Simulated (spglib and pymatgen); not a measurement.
Simulated powder pattern, Cu Kα, λ = 1.54184 Å (kinematic, ideal powder, no thermal factors, no anomalous dispersion; the 14 strongest lines at most, above 1 %, up to 2θ = 90°):

```json
[
 {"2θ (°)": "12.07", "I/Imax (%)": "50"},
 {"2θ (°)": "12.50", "I/Imax (%)": "100"},
 {"2θ (°)": "13.55", "I/Imax (%)": "16"},
 {"2θ (°)": "14.94", "I/Imax (%)": "34"},
 {"2θ (°)": "17.20", "I/Imax (%)": "27"},
 {"2θ (°)": "18.63", "I/Imax (%)": "15"},
 {"2θ (°)": "24.51", "I/Imax (%)": "21"},
 {"2θ (°)": "25.01", "I/Imax (%)": "15"},
 {"2θ (°)": "27.29", "I/Imax (%)": "25"},
 {"2θ (°)": "27.84", "I/Imax (%)": "18"},
 {"2θ (°)": "28.05", "I/Imax (%)": "15"},
 {"2θ (°)": "30.14", "I/Imax (%)": "18"},
 {"2θ (°)": "30.87", "I/Imax (%)": "20"},
 {"2θ (°)": "38.04", "I/Imax (%)": "16"}
]
```

**Question.** Pick the candidate that matches the pattern.
A. NaYb3GeS7, P6₃ (No. 173), a = b = 9.8972 Å, c = 6.0231 Å, α = β = 90.00°, γ = 120.00°
B. NaSb(PS3)2, P2₁ (No. 4), a = 6.6429 Å, b = 7.7028 Å, c = 9.6038 Å, α = γ = 90.00°, β = 93.39°
C. NaYb(PS3)2, P-1 (No. 2), a = 7.3224 Å, b = 7.3448 Å, c = 9.8757 Å, α = 87.28°, β = 75.24°, γ = 87.97°
D. NaCr(PS3)2, Fdd2 (No. 43), a = 8.2161 Å, b = 11.2005 Å, c = 20.9722 Å, α = β = γ = 90.00°

**Answer.** C, NaYb(PS3)2, P-1 (No. 2), a = 7.3224 Å, b = 7.3448 Å, c = 9.8757 Å, α = 87.28°, β = 75.24°, γ = 87.97°

Other candidates: NaYb3GeS7, DFT-relaxed, Materials Project mp-1190483; NaSb(PS3)2, DFT-relaxed, Materials Project mp-561303; NaCr(PS3)2, DFT-relaxed, Materials Project mp-1210128.

Structure: Materials Project mp-10838, relaxed with DFT. By spglib and pymatgen, symprec 0.01 Å.
